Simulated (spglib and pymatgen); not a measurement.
Ba2MnO4: one structure

A powder of Ba2MnO4 is tetragonal.

Simulated powder pattern, Cu Kα, λ = 1.54184 Å (kinematic, ideal powder, no thermal factors, no anomalous dispersion; the 18 strongest lines at most, above 1 %, up to 2θ = 90°):

| 2θ (°) | I/Imax (%) |
|---|---|
| 22.91 | 21 |
| 26.81 | 15 |
| 29.84 | 100 |
| 31.16 | 68 |
| 40.54 | 8.8 |
| 40.70 | 12 |
| 41.56 | 35 |
| 44.65 | 35 |
| 52.13 | 13 |
| 52.85 | 9.5 |
| 53.23 | 9.4 |
| 54.63 | 37 |
| 61.99 | 12 |
| 64.98 | 11 |
| 71.93 | 8.3 |
| 73.82 | 11 |
| 80.15 | 9.4 |
| 89.90 | 9.7 |

Question: Assign Miller indices and find the cell.

Answer: Centring I, a = b = 4.0592 Å, c = 13.3012 Å, α = β = γ = 90.00°. Lines: 22.91° (101), 26.81° (004), 29.84° (103), 31.16° (110), 40.54° (105), 40.70° (006), 41.56° (114), 44.65° (200), 52.13° (116), 52.85° (204), 53.23° (107), 54.63° (213), 61.99° (206), 64.98° (220), 71.93° (217), 73.82° (310), 80.15° (314), 89.90° (323). The structure behind the pattern has space group I4/mmm (No. 139); the lines alone need not fix it.

Structure: Materials Project mp-753330, relaxed with DFT. By spglib and pymatgen, symprec 0.01 Å.
